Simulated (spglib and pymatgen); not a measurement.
Space group Fm-3m (No. 225); a = b = c = 10.6463 Å, α = β = γ = 90.00°

```
atom  site  symmetry       x       y       z
----  ----  --------  ------  ------  ------
Cs      8c      -43m  0.2500  0.2500  0.2500
Li      4b      m-3m  0.5000  0.5000  0.5000
Tb      4a      m-3m  0.0000  0.0000  0.0000
Cl     24e      4m.m  0.0000  0.0000  0.2499
```

### Question
Which lines does a powder of this crystal give with neutron radiation (λ = 1.5401 Å)?

### Answer
Simulated powder pattern, neutron, λ = 1.5401 Å (kinematic, ideal powder, no thermal factors, coherent scattering alone; the 30 strongest lines at most, above 1 %, up to 2θ = 90°):

```tsv
2θ (°)	I/Imax (%)	hkl
14.39	8.6	(111)
16.64	11	(200)
27.76	7.1	(311)
29.02	100	(222)
33.63	78	(400)
36.76	4.2	(331)
37.75	8.9	(420)
44.15	4.1	(511)+(333)
48.30	82	(440)
50.67	4.8	(531)
51.44	6.5	(442)+(600)
56.63	2.0	(533)
57.34	90	(622)
60.15	39	(444)
62.20	3.5	(551)+(711)
62.88	3.8	(640)
67.50	4.6	(731)+(553)
70.71	23	(800)
72.61	1.4	(733)
73.23	6.2	(644)+(820)
77.57	3.0	(751)+(555)
78.18	59	(662)
80.62	79	(840)
82.44	3.7	(753)+(911)
83.05	5.3	(842)
87.26	2.3	(931)
```

Coordinates from mp-1112669 of the Materials Project (computed, not measured). (spglib and pymatgen; tolerance 0.01 Å.)
